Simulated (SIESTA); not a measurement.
SIESTA run on AlN (F-43m, 2 atoms in the cell): self-consistent single point.

Method of the run: GGA PBEsol, numerical atomic orbitals DZP, PseudoDojo PBEsol standard norm-conserving potentials (rewritten from UPF to PSML) (SIESTA).

```xyz
2
Lattice="0.0000 2.1746 2.1746 2.1746 0.0000 2.1746 2.1746 2.1746 0.0000" Properties=species:S:1:pos:R:3 pbc="T T T"
Al     0.0000     0.0000     0.0000
N      3.2619     3.2619     3.2619
```

Reference input (self-consistent single point, DFT, GGA PBE, numerical atomic orbitals DZP, PseudoDojo PBE standard norm-conserving potentials (rewritten from UPF to PSML)): XC.functional = GGA; XC.authors = PBE; potentials = PseudoDojo PBE standard; PAO.BasisSize = DZP; PAO.EnergyShift = 0.01 Ry; MeshCutoff = 350 Ry; kgrid.MonkhorstPack = 9 9 9; OccupationFunction = FD; ElectronicTemperature = 10 K; MaxSCFIterations = 150; SCF.Mixer.Method = Broyden; SCF.Mixer.Weight = 0.25. This run's input differs from it in these lines:

```diff
@@ -1,2 +1,2 @@
-# files in the folder: Al.psml N.psml (PseudoDojo PBE standard)
+# files in the folder: Al.psml N.psml (PseudoDojo PBEsol standard)
 SystemName  AlN
@@ -23,3 +23,3 @@
 XC.functional                GGA
-XC.authors                   PBE
+XC.authors                   PBEsol
 PAO.BasisSize                DZP
```

Output (repeated stretches shortened):

```
        iscf     Eharris(eV)        E_KS(eV)     FreeEng(eV)     dDmax    Ef(eV) dHmax(eV)
   scf:    1     -338.161968     -345.002591     -345.002591  1.597048 -5.407821  7.373027
   scf:    2     -347.780903     -346.643065     -346.643065  0.066391 -4.534894  2.552013
   scf:    3     -346.935333     -346.860238     -346.860238  0.036515 -6.432896  0.067313
   scf:    4     -346.861073     -346.860686     -346.860686  0.007822 -6.418741  0.042889
   scf:    5     -346.860959     -346.860824     -346.860824  0.008515 -6.394406  0.001445
   scf:    6     -346.860824     -346.860824     -346.860824  0.000111 -6.394200  0.000761
   scf:    7     -346.860824     -346.860824     -346.860824  0.000018 -6.394274  0.000580
SCF Convergence by DM+H criterion
max |DM_out - DM_in|         :     0.0000180735
max |H_out - H_in|      (eV) :     0.0005798590
SCF cycle converged after 7 iterations

Using DM_out to compute the final energy and forces

siesta: E_KS(eV) =             -346.8608

siesta: E_KS - E_eggbox =      -346.8608

siesta: Atomic forces (eV/Ang):
     1    0.000061    0.000061    0.000061
     2   -0.000061   -0.000061   -0.000061
   Tot   -0.000000   -0.000000   -0.000000
   Max    0.000061
   Res    0.000061    sqrt( Sum f_i^2 / 3N )
   Max    0.000061    constrained

Stress tensor Voigt[x,y,z,yz,xz,xy] (kbar):      -61.40      -61.40      -61.40       -0.02       -0.02       -0.02
(Free)E + p*V (eV/cell)     -346.0727
Target enthalpy (eV/cell)     -346.8608

siesta: Program's energy decomposition (eV):
siesta: FreeEng =      -346.860824

   [... lines left out ...]
siesta:    -0.038320   -0.000015   -0.000015
siesta:    -0.000015   -0.038320   -0.000015
siesta:    -0.000015   -0.000015   -0.038320

siesta: Cell volume =         20.566981 Ang**3

siesta: Pressure (static):
siesta:                Solid            Molecule  Units
siesta:           0.00041736          0.00041747  Ry/Bohr**3
siesta:           0.03832041          0.03833010  eV/Ang**3
siesta:          61.39606286         61.41159789  kBar
```

The run converged in 7 iterations. Against the reference run the pressure goes from 9.43 to 6.14 GPa and the gap on the mesh goes from 3.500 to 3.381 eV.

The starting cell comes from a database of computed structures (which also holds hypothetical and non-ambient phases and stackings), without a prior relaxation at this level. Its lattice was rescaled by a random factor within 2.5 % of one. Values carry the incompleteness of an atom-centred basis. With a pressure of about 6 GPa the cell is away from its equilibrium volume at this level.
